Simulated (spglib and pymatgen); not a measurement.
```cif
data_As12Hf12Ru12
_chemical_formula_sum 'Hf12 As12 Ru12'
_space_group_name_H-M_alt 'Ima2'
_space_group_IT_number 46
_space_group_name_Hall 'I 2 -2a'
_cell_length_a 7.65279
_cell_length_b 11.51282
_cell_length_c 6.70329
_cell_angle_alpha 90.000
_cell_angle_beta 90.000
_cell_angle_gamma 90.000
loop_
_atom_site_label
_atom_site_type_symbol
_atom_site_symmetry_multiplicity
_atom_site_Wyckoff_symbol
_atom_site_fract_x
_atom_site_fract_y
_atom_site_fract_z
_atom_site_occupancy
Hf1 Hf 4 b 0.25000 0.71742 0.02540 1
Hf2 Hf 4 b 0.75000 0.00138 0.16672 1
Hf3 Hf 4 b 0.25000 0.30217 0.04438 1
As1 As 4 b 0.25000 0.52673 0.24981 1
As2 As 8 c 0.00495 0.16638 0.24617 1
Ru1 Ru 4 a 0.00000 0.00000 0.50146 1
Ru2 Ru 8 c 0.02788 0.37762 0.37005 1
```

**Question.** Decompose the zone-centre vibrations into irreducible representations and say which are IR or Raman active.

**Answer.** Point group mm2, 18 atoms in the primitive cell, 54 modes. Γ = 15A1 + 11A2 + 12B1 + 16B2. Acoustic: A1 + B1 + B2. IR active: 14A1 + 11B1 + 15B2. Raman active: 14A1 + 11A2 + 11B1 + 15B2. Silent: none. (Labels as in phonopy's character tables, standard setting.)

The structure is the DFT-relaxed one (GGA, GGA+U or r2SCAN) of Materials Project entry mp-1212409. Worked out with spglib and pymatgen to 0.01 Å.
